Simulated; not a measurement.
Input and output of a self-consistent single point for a (100) slab of ZnF2 (cut from a parent of space group no. 136; 12 atoms in the cell) (unnamed code).

Computed with PBE (plane waves, PAW; the unnamed code).

```xyz
12
Lattice="4.6765 0.0000 0.0000 0.0000 3.1143 0.0000 0.0000 0.0000 22.8572" Properties=species:S:1:pos:R:3 pbc="T T T"
Zn     0.0000     0.0000    10.2595
Zn     2.3382     1.5572     7.9212
F      1.4170     0.0000     7.0000
F      0.9213     1.5572     9.3382
F      3.7552     1.5572    11.1807
F      3.2595     0.0000     8.8425
Zn     0.0000     0.0000    14.9360
Zn     2.3382     1.5572    12.5977
F      1.4170     0.0000    11.6765
F      0.9213     1.5572    14.0147
F      3.7552     1.5572    15.8572
F      3.2595     0.0000    13.5190
```

Reference input (self-consistent single point, DFT, PBE, plane waves, default PAW files): basis.ecutwfc = 420 eV; kpoints.mp_grid.grid = 3 5 1; hamiltonian.xc = pbe; hamiltonian.pseudopotentials = {kind: paw} (the program's default PAW files); scf.occupations.method = fermi_dirac; scf.occupations.width = 0.01 eV. This run's input differs from it in these lines:

Input for the unnamed code:
```diff
@@ -20,3 +20,3 @@
 basis:
-  ecutwfc: 420.0
+  ecutwfc: 210.0
 kpoints:
```

Output (repeated stretches shortened):

```
SCF iter   1: F=—  HF=-19673.674742 eV  |F-HF|=—  |Δ(HF+E_count)|=         —  Δρ=1.27e-1  dr2=1.83e1  ethr=1.77e-3  ⟨swp⟩=7.0  Hψ=1624  notcnv=0  defer=6
all-band conjugate gradients solve this SCF's bands
preconditioner: auto → Resta (q_TF=auto, 2.247 Å⁻¹)
SCF iter   2: F=—  HF=-19663.669256 eV  |F-HF|=—  |Δ(HF+E_count)|=    1.00e1  Δρ=3.34e-2  dr2=1.04e0  ethr=1.77e-3  ⟨swp⟩=3.0  Hψ=952  notcnv=0  defer=42
   [... lines left out ...]
SCF iter   7: F=—  HF=-19663.648149 eV  |F-HF|=—  |Δ(HF+E_count)|=   2.29e-4  Δρ=4.87e-5  dr2=4.49e-6  ethr=1.19e-7  ⟨swp⟩=2.3  Hψ=647  notcnv=0  defer=42
SCF iter   8: F=—  HF=-19663.648439 eV  |F-HF|=—  |Δ(HF+E_count)|=   2.90e-4  Δρ=2.33e-5  dr2=9.66e-7  ethr=4.31e-9  ⟨swp⟩=2.5  Hψ=678  notcnv=0  defer=42
SCF iter   9: F=—  HF=-19663.648440 eV  |F-HF|=—  |Δ(HF+E_count)|=   8.33e-7  Δρ=7.85e-6  dr2=1.17e-7  ethr=9.29e-10  ⟨swp⟩=2.0  Hψ=621  notcnv=0  defer=42
SCF iter  10: F=-19663.648440 eV  HF=-19663.648440 eV  |F-HF|=1.26e-9  |Δ(HF+E_count)|=   2.34e-7  Δρ=3.41e-6  dr2=2.45e-8  ethr=9.62e-11  ⟨swp⟩=14.7  Hψ=1919  notcnv=0
SCF 1 converged in 10 iterations: F = -19663.648440 eV  dr2 = 2.45e-8
Free energy (F): -19663.648440 eV
Internal energy: -19663.648440 eV  (E = F + TS)
E sigma→0 (E₀):  -19663.648440 eV
Fermi energy:    -2.194493 eV
--- Forces (eV/Å), atoms counted from 1 ---
  atom   1  Zn     0.15806237    -0.00000000    -0.04843043
  atom   2  Zn    -0.44867939     0.00000000    -1.32862944
  atom   3  F      0.10631586     0.00000000    -0.64115943
  atom   4  F      0.07302165     0.00000000    -0.03486511
  atom   5  F     -0.24110355    -0.00000000     0.24384504
  atom   6  F      0.35228761     0.00000000    -0.18516815
  atom   7  Zn    -0.44867939     0.00000000     1.32862944
  atom   8  Zn     0.15806237    -0.00000000     0.04843043
  atom   9  F     -0.24110355    -0.00000000    -0.24384504
   [... lines left out ...]
  atom  12  F      0.07302165     0.00000000     0.03486511
--- Stress (GPa, compression-positive) ---
        7.197090       0.000000      -0.000000
        0.000000       5.816336       0.000000
       -0.000000       0.000000       7.636289
  P = ⅓ Tr σ = 6.8832 GPa (68.832 kbar)
  The stress holds the Pulay correction. Without it, at fixed plane waves, as pw.x and ABINIT print it: P = -152.7965 GPa
```

The run converged in 10 iterations. Against the reference run the free energy goes up by 6.96 eV/atom, the largest force goes from 1.263 to 1.402 eV/Å and the gap on the mesh goes from 3.628 to 3.852 eV.

The starting cell has typed, rounded lattice constants, without a prior relaxation at this level. The slab is cut from that crystal, and its faces are unrelaxed. Its lattice was rescaled by up to half a per cent. Spin polarisation is off, though cut faces can carry moments; a gap of a slab can lie between surface states. Forces in this geometry exceed 1 eV/Å. The cutoff lies below the one recommended for these files.
